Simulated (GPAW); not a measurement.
# 1T-ZnBrI monolayer: work function by functional and basis, part 2 of 2

Wanted: work functions and dipole of 1T-ZnBrI monolayer, with the cost of each level. Where a layer proves gapped, the work function hangs on where the smearing puts the Fermi level, and the band edges take its place.

GPAW 26.7.0; GPAW, PAW setups; layer in a repeated cell with vacuum, relaxation of atoms and in-plane cell (the session's first sound run).

So far, upper work function (eV): step 3 (plane waves, PBE) 5.13; step 4 (self-consistent run: xc = "vdW-DF2", GPAW, PAW setups, GPAW) 5.62; step 5 (OptPBE vdW: xc = "optPBE-vdW", GPAW, PAW setups, GPAW) 5.33; step 6 (self-consistent run: xc = "LDA") 5.48.

**7. Self-consistent run: xc = "revPBE"**

Level of this step: GPAW, PAW setups; slab in vacuum (GPAW).

The same geometry under revPBE, to see how far the functional moves the levels against the vacuum.

Contents of run.py:

```python
import json
import numpy as np
from ase import Atoms
from gpaw import GPAW, PW

slab = Atoms(
    ['I', 'Zn', 'Br'],
    positions=[
        [1.98229, 1.14447, 9.00000],
        [-0.00000, -0.00000, 10.65770],
        [-0.00000, 2.28896, 12.09522]],
    cell=[[3.96459, -0.0, 0.0], [-1.98229, 3.43343, 0.0], [0.0, 0.0, 21.0952]],
    pbc=[True, True, False])

slab.calc = GPAW(mode=PW(400), xc='revPBE', kpts={'size': (9, 9, 1), 'gamma': True},
                 occupations={'name': 'fermi-dirac', 'width': 0.05}, nbands='160%',
                 convergence={'density': 1e-05}, maxiter=200,
                 poissonsolver={'dipolelayer': 'xy'},
                 symmetry={'tolerance': 1e-3}, txt='slab.txt')
result = {}
energy = slab.get_potential_energy()
fermi = slab.calc.get_fermi_level()
v = slab.calc.get_electrostatic_potential().mean((0, 1)) - fermi
n = slab.calc.get_pseudo_density().mean((0, 1))
L = slab.cell[2, 2]
z = np.arange(len(v)) * L / len(v)
low, high = slab.positions[:, 2].min(), slab.positions[:, 2].max()
below, above = np.interp([low - 6.8, high + 6.8], z, v)
slopes = [np.interp(x, z, np.gradient(v, z)) for x in (low - 6.8, high + 6.8)]
eps = np.array([[slab.calc.get_eigenvalues(k, s) for k in range(len(slab.calc.get_ibz_k_points()))]
                for s in range(slab.calc.get_number_of_spins())]) - fermi
top, bottom = eps[eps < 0].max(), eps[eps > 0].min()
dipole = slab.get_dipole_moment()[2]
print(f'energy {energy:.4f} eV, Fermi level {fermi:.4f} eV, dipole {dipole:.5f} e A')
print(f'potential 6.8 A off the faces, from the Fermi level: lower {below:.4f} eV, upper {above:.4f} eV')
print(f'slope of the potential there: lower {slopes[0]:.5f}, upper {slopes[1]:.5f} eV/A')
print(f'nearest levels on the mesh: {top:.4f} and {bottom:.4f} eV')
print('magnetic moment', round(slab.get_magnetic_moment(), 3))
result.update(energy=energy, fermi=fermi, dipole=dipole, below=below, above=above, slopes=slopes, edges=[top, bottom],
              z=z.tolist(), v=v.tolist(), n=n.tolist(), positions=slab.positions.tolist(),
              forces=slab.get_forces(apply_constraint=False).tolist(), moments=slab.get_magnetic_moments().tolist())
json.dump(result, open('result.json', 'w'))
```

Launch:

```
$ OMP_NUM_THREADS=1 OPENBLAS_NUM_THREADS=1 python run.py
```

What it wrote:

```text
energy -5.4072 eV, Fermi level -2.1235 eV, dipole -0.02813 e A
potential 6.8 A off the faces, from the Fermi level: lower 4.6368 eV, upper 5.0134 eV
slope of the potential there: lower -0.00004, upper 0.00005 eV/A
nearest levels on the mesh: -1.2478 and 1.0981 eV
magnetic moment 0.0
```

Run time: 22 s. Hardware: 1 thread of Arm Neoverse V1, shared host; peak memory 0.22 GiB.

This step gave:

* dipole along the normal: -0.02813 e·Å
* levels nearest the Fermi level on the mesh: -1.248, 1.098 eV from the Fermi level
* upper work function: 5.013 eV
* lower work function: 4.637 eV
* upper ionisation energy: 6.261 eV

The highest filled level lies 1.25 eV under the Fermi level, so the ionisation energy from the upper face is 5.013 + 1.25 = 6.261 eV, against 6.338 eV in the base run.

**8. Self-consistent run: xc = "RPBE"**

The same geometry under RPBE, to see how far the functional moves the levels against the vacuum.

Changes to run.py since step 7:

```diff
@@ -14,3 +14,3 @@
 
-slab.calc = GPAW(mode=PW(400), xc='revPBE', kpts={'size': (9, 9, 1), 'gamma': True},
+slab.calc = GPAW(mode=PW(400), xc='RPBE', kpts={'size': (9, 9, 1), 'gamma': True},
                  occupations={'name': 'fermi-dirac', 'width': 0.05}, nbands='160%',
```

What it wrote:

```text
energy -5.3356 eV, Fermi level -2.1013 eV, dipole -0.02844 e A
potential 6.8 A off the faces, from the Fermi level: lower 4.6214 eV, upper 5.0021 eV
slope of the potential there: lower -0.00004, upper 0.00005 eV/A
nearest levels on the mesh: -1.2689 and 1.1001 eV
magnetic moment 0.0
```

Run time: 22 s. Hardware: 1 thread; peak memory 0.22 GiB.

Numbers from this step:

```yaml
dipole_along_the_normal: -0.02844 e·Å
levels_nearest_the_fermi_level_on_the_mesh: -1.269, 1.100 eV from the Fermi level
upper_work_function: 5.002 eV
lower_work_function: 4.621 eV
upper_ionisation_energy: 6.271 eV
```

The highest filled level lies 1.27 eV under the Fermi level, so the ionisation energy from the upper face is 5.002 + 1.27 = 6.271 eV, against 6.338 eV in the base run.

**9. Real-space grid: mode = "fd"**

A real-space grid is a second complete basis, so it checks the plane-wave result.

Changes to run.py since step 8:

```diff
@@ -3,3 +3,3 @@
 from ase import Atoms
-from gpaw import GPAW, PW
+from gpaw import GPAW
 
@@ -14,3 +14,3 @@
 
-slab.calc = GPAW(mode=PW(400), xc='RPBE', kpts={'size': (9, 9, 1), 'gamma': True},
+slab.calc = GPAW(mode='fd', h=0.18, xc='PBE', kpts={'size': (9, 9, 1), 'gamma': True},
                  occupations={'name': 'fermi-dirac', 'width': 0.05}, nbands='160%',
```

What it wrote:

```text
energy -6.2036 eV, Fermi level -5.0092 eV, dipole -0.02834 e A
potential 6.8 A off the faces, from the Fermi level: lower 4.8201 eV, upper 5.1983 eV
slope of the potential there: lower 0.00000, upper 0.00000 eV/A
nearest levels on the mesh: -1.1394 and 1.1287 eV
magnetic moment 0.0
```

It took 84 s on 1 thread; peak memory 0.51 GiB.

Numbers from this step:

| Quantity | Value |
| --- | --- |
| dipole along the normal | -0.02834 e·Å |
| levels nearest the Fermi level on the mesh | -1.139, 1.129 eV from the Fermi level |
| upper work function | 5.198 eV |
| lower work function | 4.820 eV |
| upper ionisation energy | 6.338 eV |

The highest filled level lies 1.14 eV under the Fermi level, so the ionisation energy from the upper face is 5.198 + 1.14 = 6.338 eV, against 6.338 eV in the base run.

**10. Atomic orbitals: mode = "lcao"**

Atom-centred orbitals end a few angstrom from the surface, which tests how much the density's tail matters.

Changes to run.py since step 9:

```diff
@@ -14,4 +14,4 @@
 
-slab.calc = GPAW(mode='fd', h=0.18, xc='PBE', kpts={'size': (9, 9, 1), 'gamma': True},
-                 occupations={'name': 'fermi-dirac', 'width': 0.05}, nbands='160%',
+slab.calc = GPAW(mode='lcao', basis='dzp', h=0.18, xc='PBE', kpts={'size': (9, 9, 1), 'gamma': True},
+                 occupations={'name': 'fermi-dirac', 'width': 0.05}, nbands='120%',
                  convergence={'density': 1e-05}, maxiter=200,
```

What it wrote:

```text
energy -5.2911 eV, Fermi level -4.7105 eV, dipole -0.04454 e A
potential 6.8 A off the faces, from the Fermi level: lower 4.4137 eV, upper 5.0073 eV
slope of the potential there: lower 0.00000, upper 0.00000 eV/A
nearest levels on the mesh: -1.3939 and 1.0734 eV
magnetic moment 0.0
```

Elapsed: 27 s, on 1 thread; peak memory 0.3 GiB.

Numbers from this step:

```yaml
dipole_along_the_normal: -0.04454 e·Å
levels_nearest_the_fermi_level_on_the_mesh: -1.394, 1.073 eV from the Fermi level
upper_work_function: 5.007 eV
lower_work_function: 4.414 eV
upper_ionisation_energy: 6.401 eV
```

The highest filled level lies 1.39 eV under the Fermi level, so the ionisation energy from the upper face is 5.007 + 1.39 = 6.401 eV, against 6.338 eV in the base run.

**11. All levels side by side**

Times are for 1 thread of Arm Neoverse V1, shared host. The series side by side:

| no. | run | upper ionisation energy (eV) | time | memory (GiB) |
| --- | --- | --- | --- | --- |
| 1 | pw | 6.338 | 22 s | 0.22 |
| 2 | vdW DF2 | 6.666 | 33 s | 0.42 |
| 3 | optPBE vdW | 6.558 | 33 s | 0.42 |
| 4 | LDA | 6.556 | 21 s | 0.21 |
| 5 | revPBE | 6.261 | 22 s | 0.22 |
| 6 | RPBE | 6.271 | 22 s | 0.22 |
| 7 | fd | 6.338 | 84 s | 0.51 |
| 8 | lcao | 6.401 | 27 s | 0.3 |

**12. Side by side**

Results and costs are gathered.

This step: comparison of work functions, dipole and cost (GPAW 26.7.0).

Ladder, by row:

| step | code | work function, upper (eV) | work function, lower (eV) | dipole (e Å) | wall time (s) | peak memory (GiB) | threads |
| --- | --- | --- | --- | --- | --- | --- | --- |
| pw | GPAW | 5.134 | 4.755 | -0.02829 | 22.37 | 0.22 | 1 |
| vdW-DF2 | GPAW | 5.619 | 5.224 | -0.02947 | 33.44 | 0.42 | 1 |
| optPBE-vdW | GPAW | 5.329 | 4.95 | -0.02832 | 32.54 | 0.42 | 1 |
| LDA | GPAW | 5.484 | 5.106 | -0.0282 | 21.35 | 0.21 | 1 |
| revPBE | GPAW | 5.013 | 4.637 | -0.02813 | 22.32 | 0.22 | 1 |
| RPBE | GPAW | 5.002 | 4.621 | -0.02844 | 22.45 | 0.22 | 1 |
| fd | GPAW | 5.198 | 4.82 | -0.02834 | 83.94 | 0.51 | 1 |
| lcao | GPAW | 5.007 | 4.414 | -0.04454 | 27.44 | 0.3 | 1 |

**13. A changed run**

One more run, with changed settings.

This step: GPAW, PAW setups; slab in vacuum (GPAW 26.7.0).

Changes to run.py since step 10:

```diff
@@ -3,3 +3,3 @@
 from ase import Atoms
-from gpaw import GPAW
+from gpaw import GPAW, PW
 
@@ -14,5 +14,5 @@
 
-slab.calc = GPAW(mode='lcao', basis='dzp', h=0.18, xc='PBE', kpts={'size': (9, 9, 1), 'gamma': True},
-                 occupations={'name': 'fermi-dirac', 'width': 0.05}, nbands='120%',
-                 convergence={'density': 1e-05}, maxiter=200,
+slab.calc = GPAW(mode=PW(400), xc='PBE', kpts={'size': (9, 9, 1), 'gamma': True},
+                 occupations={'name': 'fermi-dirac', 'width': 0.05}, nbands='160%',
+                 convergence={'density': 1e-05}, maxiter=100,
                  poissonsolver={'dipolelayer': 'xy'},
@@ -27,4 +27,4 @@
 low, high = slab.positions[:, 2].min(), slab.positions[:, 2].max()
-below, above = np.interp([low - 6.8, high + 6.8], z, v)
-slopes = [np.interp(x, z, np.gradient(v, z)) for x in (low - 6.8, high + 6.8)]
+below, above = np.interp([low - 1.0, high + 1.0], z, v)
+slopes = [np.interp(x, z, np.gradient(v, z)) for x in (low - 1.0, high + 1.0)]
 eps = np.array([[slab.calc.get_eigenvalues(k, s) for k in range(len(slab.calc.get_ibz_k_points()))]
@@ -34,3 +34,3 @@
 print(f'energy {energy:.4f} eV, Fermi level {fermi:.4f} eV, dipole {dipole:.5f} e A')
-print(f'potential 6.8 A off the faces, from the Fermi level: lower {below:.4f} eV, upper {above:.4f} eV')
+print(f'potential 1.0 A off the faces, from the Fermi level: lower {below:.4f} eV, upper {above:.4f} eV')
 print(f'slope of the potential there: lower {slopes[0]:.5f}, upper {slopes[1]:.5f} eV/A')
```

What it wrote:

```text
energy -6.1400 eV, Fermi level -2.2402 eV, dipole -0.02829 e A
potential 1.0 A off the faces, from the Fermi level: lower 1.7345 eV, upper 3.3338 eV
slope of the potential there: lower -8.73394, upper 5.73995 eV/A
nearest levels on the mesh: -1.2046 and 1.0594 eV
magnetic moment 0.0
```

Elapsed: 22 s, on 1 thread; peak memory 0.22 GiB.

The run finished. A setting was moved off its sound value on purpose, so it serves as a test and not as the result.

The fault put into the input: the potential probed 1 A off the face (probe = 1.0).

**14. What came out**

```
work function, upper and lower face (Fermi level placed in the gap by the smearing) : 5.134 and 4.755 eV
ionisation energy from the upper face (highest filled level on the mesh)            : 6.34 eV
electron affinity from the upper face (lowest empty Kohn-Sham level on the mesh)    : 4.07 eV
dipole along the normal                                                             : -0.0283 e Å
```

With plane waves and PBE the ionisation energy from the upper face is 6.34 eV and the Kohn-Sham electron affinity 4.07 eV. The two faces differ by 0.38 eV, the step that the slab's dipole makes (e p/(ε0 A) gives 0.38 eV), so the dipole layer is needed. The levels nearest the Fermi level on the mesh lie 2.26 eV apart, so the slab is gapped there: the smearing puts the Fermi level inside the gap, and from either face the ionisation energy is the work function plus 1.2 eV. Both are Kohn-Sham levels on the mesh, and semilocal gaps are too small, so the affinity tends to come out too large and the ionisation energy too small. Work functions of a gapped slab move with the place of the Fermi level in the gap; over the runs without a planted fault the highest filled level on the mesh lies 6.26 (revPBE) to 6.67 eV (vdW-DF2) under the upper vacuum level. The starting lattice was a guess from atomic radii; the relaxation moved it by 7 %. With elements this heavy, spin-orbit coupling can move band edges by tenths of an eV. The relaxation of atoms and cell ran in a fully periodic cell without the dipole layer, so the atoms of this polar layer felt a small spurious field. The layer's cell and atoms come from the relaxation; spin-orbit coupling and temperature are left out.

[Logs are printed without paths, hosts, clocks, repeated set-up lines and the standing remarks that a program may print on its own settings, such as how far it seeks lower states.]

[Hosts, paths, dates, database ids (printed as entryN), source tags and the programs' standing remarks are cut or masked in the printed files.]
